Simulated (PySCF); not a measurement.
Gas-phase reaction: GaH₃.NH₃ = GaH₃ + NH₃

Energies from PySCF (xtb for GFN2), thermal terms from the rigid-rotor harmonic-oscillator model, ideal gas at 1 bar. † marks an energy on the PBE0/def2-TZVP geometry and frequencies; other levels use their own. MP2 and CCSD(T) freeze the core. All species are closed-shell singlets. Ga: all electrons, no relativistic terms. Adducts (GaH₃.NH₃) have no counterpoise correction, and HF, PBE, BLYP, B3LYP and PBE0 lack dispersion. GaH₃.NH₃, GaH₃: computed as isolated molecules; such fragments, hydroxides, amides, oligomers or adducts are transient or little studied in the gas. MP2 isn't extrapolated to the basis-set limit; its ΔH°(298 K) is 109.4 kJ in def2-SVP and 94.5 kJ in def2-TZVPP. CCSD(T) isn't extrapolated to the basis-set limit; its ΔH°(298 K) is 107.1 kJ in def2-SVP and 93.5 kJ in def2-TZVPP. The harmonic model lacks anharmonicity and excited electronic states, which grow with temperature; levels with a mode under 35 cm⁻¹ are left out. Soft modes under 120 cm⁻¹ make the harmonic entropy rough for GaH₃.NH₃.

ΔH° and ΔS° at 298 K: CCSD(T)/def2-SVP† 107 kJ, 127 J/K; GFN2-xTB 118 kJ, 126 J/K; HF/def2-TZVP† 72 kJ, 127 J/K; MP2/def2-TZVPP† 94 kJ, 127 J/K.

Problem. With the heat capacities included, give log10 K (1 bar) at 500, 600, 1000, 1200, 1400 K from CCSD(T)/def2-SVP†, GFN2-xTB, HF/def2-TZVP†, MP2/def2-TZVPP†.

Solution. 
```
T (K)  CCSD(T)/def2-SVP†  GFN2-xTB  HF/def2-TZVP†  MP2/def2-TZVPP†
-----  -----------------  --------  -------------  ---------------
500                 -4.6      -5.7           -0.9             -3.2
600                 -2.7      -3.7            0.3             -1.6
1000                 0.8       0.2            2.7              1.5
1200                 1.7       1.1            3.2              2.2
1400                 2.3       1.8            3.6              2.8
```
